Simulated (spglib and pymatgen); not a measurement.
## CeRh$_{2}$O$_{5}$ in Pnma

```cif
data_Ce4O20Rh8
_chemical_formula_sum 'Ce4 Rh8 O20'
_space_group_name_H-M_alt 'Pnma'
_space_group_IT_number 62
_space_group_name_Hall '-P 2ac 2n'
_cell_length_a 7.20324
_cell_length_b 9.82988
_cell_length_c 5.13973
_cell_angle_alpha 90.000
_cell_angle_beta 90.000
_cell_angle_gamma 90.000
loop_
_atom_site_label
_atom_site_type_symbol
_atom_site_symmetry_multiplicity
_atom_site_Wyckoff_symbol
_atom_site_fract_x
_atom_site_fract_y
_atom_site_fract_z
_atom_site_occupancy
Ce1 Ce 4 c 0.26400 0.25000 0.20128 1
Rh1 Rh 8 d 0.08281 0.05894 0.74966 1
O1 O 8 d 0.16638 0.55550 0.43348 1
O2 O 8 d 0.48349 0.12203 0.40537 1
O3 O 4 c 0.12213 0.25000 0.58180 1
```

Do the factor-group analysis of the Γ-point phonons.

Point group mmm, 32 atoms in the primitive cell, 96 modes. Γ = 13Ag + 11B1g + 13B2g + 11B3g + 11Au + 13B1u + 11B2u + 13B3u. Acoustic: B1u + B2u + B3u. IR active: 12B1u + 10B2u + 12B3u. Raman active: 13Ag + 11B1g + 13B2g + 11B3g. Silent: 11Au. (Labels as in phonopy's character tables, standard setting.)

Coordinates from mp-1200659 of the Materials Project (computed, not measured). By spglib and pymatgen, symprec 0.01 Å.
